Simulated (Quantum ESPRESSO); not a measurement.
pw.x input (Quantum ESPRESSO 7.5; PBEsol, PseudoDojo standard norm-conserving files, scalar-relativistic):

```
&CONTROL
  calculation = 'scf'
  pseudo_dir = './pseudo'
  outdir = './out'
  tprnfor = .true.
  tstress = .true.
/
&SYSTEM
  ibrav = 0
  nat = 5
  ntyp = 3
  ecutwfc = 100.0
  ecutrho = 400.0
  occupations = 'smearing'
  smearing = 'fd'
  degauss = 0.002
  nbnd = 40
  assume_isolated = '2D'
/
&ELECTRONS
  conv_thr = 5e-10
/
ATOMIC_SPECIES
C 12.0110 C.upf
Cl 35.4500 Cl.upf
Lu 174.9668 Lu.upf
CELL_PARAMETERS angstrom
  3.557696870767   0.000000000000   0.000000000000
 -1.778848435383   3.081055869048   0.000000000000
  0.000000000000   0.000000000000  21.000000000000
ATOMIC_POSITIONS crystal
C   0.000000000000   0.000000000000   0.000000000000
Cl   0.333333333333   0.666666666667  -0.142546778100
Cl   0.666666666667   0.333333333333   0.142546778100
Lu   0.333333333333   0.666666666667   0.061074037700
Lu   0.666666666667   0.333333333333  -0.061074037700
K_POINTS automatic
12 12 1 0 0 0
```

End of the output:

```
     total energy              =   -1063.86143854 Ry
     estimated scf accuracy    <       0.00000002 Ry
     total energy              =   -1063.86143858 Ry
     estimated scf accuracy    <       0.00000003 Ry
     total energy              =   -1063.86143858 Ry
     estimated scf accuracy    <          1.0E-09 Ry
[...]
     the Fermi energy is    -5.2266 ev
!    total energy              =   -1063.86143858 Ry
     estimated scf accuracy    <          1.8E-10 Ry
     smearing contrib. (-TS)   =      -0.00000000 Ry
     internal energy E=F+TS    =   -1063.86143858 Ry
     The total energy is F=E-TS. E is the sum of the following terms:
     one-electron contribution =   -9457.57548406 Ry
     hartree contribution      =    4756.83413278 Ry
     xc contribution           =    -169.64013080 Ry
     ewald contribution        =    3806.52004349 Ry
     convergence has been achieved in  14 iterations
     Forces acting on atoms (cartesian axes, Ry/au):
     atom    1 type  1   force =    -0.00000000    0.00000000    0.00000000
     atom    2 type  2   force =    -0.00000000   -0.00000000    0.00010090
     atom    3 type  2   force =     0.00000000   -0.00000000   -0.00010090
     atom    4 type  3   force =    -0.00000000   -0.00000000    0.00131381
     atom    5 type  3   force =     0.00000000    0.00000000   -0.00131381
     Total force =     0.001863     Total SCF correction =     0.000041
```
In a gapped system the printed Fermi energy is only some level inside the gap.

Geometry relaxed with PBEsol.
